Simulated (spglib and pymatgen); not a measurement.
# EuCuBi in P6₃/mmc

Space group P6₃/mmc (No. 194); a = b = 4.668 Å, c = 8.587 Å, α = β = 90.00°, γ = 120.00°

```tsv
atom	site	symmetry	x	y	z
Eu	2a	-3m.	0.0000	0.0000	0.0000
Cu	2d	-6m2	0.6667	0.3333	0.2500
Bi	2c	-6m2	0.3333	0.6667	0.2500
```

### Question
Generate every atomic position in the conventional cell.

### Answer
6 atoms, in fractional coordinates:

```json
[
 {"atom": "Eu", "x": "0.0000", "y": "0.0000", "z": "0.0000"},
 {"atom": "Eu", "x": "0.0000", "y": "0.0000", "z": "0.5000"},
 {"atom": "Cu", "x": "0.3333", "y": "0.6667", "z": "0.7500"},
 {"atom": "Cu", "x": "0.6667", "y": "0.3333", "z": "0.2500"},
 {"atom": "Bi", "x": "0.3333", "y": "0.6667", "z": "0.2500"},
 {"atom": "Bi", "x": "0.6667", "y": "0.3333", "z": "0.7500"}
]
```

The structure is the DFT-relaxed one (GGA, GGA+U or r2SCAN) of Materials Project entry mp-635456. Analysis: spglib and pymatgen, 0.01 Å.
